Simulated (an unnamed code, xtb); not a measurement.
One start relaxed at several levels (xtb for GFN2-xTB, else the unnamed code in def2-SVP; the unnamed code runs unrestricted): [octachlorotrisilane]+ (intended: bonds 8 Cl–Si, 2 Si–Si), every atom displaced at random, sigma 0.10 A.

```xyz
11

Cl    -2.0912     0.5369    -1.9240
Si    -0.4248     1.2075    -1.4970
Cl    -0.6622     2.7444    -0.2996
Cl     0.3626     2.2397    -3.1548
Si     0.8053    -0.3379    -0.2248
Cl     2.7386     0.6832     0.5032
Cl     1.3815    -1.9150    -1.6071
Si    -0.2916    -1.1086     1.6155
Cl    -2.0407    -1.9915     1.0748
Cl     0.7459    -2.5286     2.6236
Cl    -0.5236     0.4700     2.8901
```
Charge +1, spin multiplicity 2.

PBE started from a stationary point reached with GFN2-xTB; B3LYP (VWN5) started from a stationary point reached with GFN2-xTB. Bonds are judged by distance (1.2 times the sum of covalent radii, 1.32 for bridging hydrogen, 1.5 where pieces are held stiffly; atoms across a flat four-ring of two O, N, S or halogen bridges, and doubly bridged s-block atoms, are not joined).

The multiplicity alone is fixed; the levels may sit in different spatial states.

| level | first stationary point | lowering from it (kcal/mol) | final structure | point group | Cl–Si bonds (Å) | Si–Si bonds (Å) | lowest mode (cm⁻¹) | rough cost (core-s, shared machine) |
|---|---|---|---|---|---|---|---|---|
| GFN2-xTB | very flat minimum (lowest mode 4i cm⁻¹; its symmetry is not resolved) | 0.0 | same bonds | C2 | 1.988 to 1.990 | 2.547 to 2.548 | 4i | - |
| PBE | very flat minimum (lowest mode 2i cm⁻¹; its symmetry is not resolved) | 0.0 | same bonds | C2 | 2.037 to 2.045 | 2.463 | 2i | 900 (from a pre-relaxed start) |
| B3LYP (VWN5) | very flat minimum (lowest mode 4i cm⁻¹; its symmetry is not resolved) | 0.0 | same bonds | C2 | ? | ? | 4i | 2000 (from a pre-relaxed start) |

Q: Estimate the withheld B3LYP (VWN5) entries.

A: 
- B3LYP (VWN5), Cl–Si bonds (Å): 2.031 to 2.038
- B3LYP (VWN5), Si–Si bonds (Å): 2.489

GFN2-xTB: This xTB method has no spin polarisation; the multiplicity only sets the occupations.
PBE, B3LYP (VWN5): At the end point <S²> = 0.75.
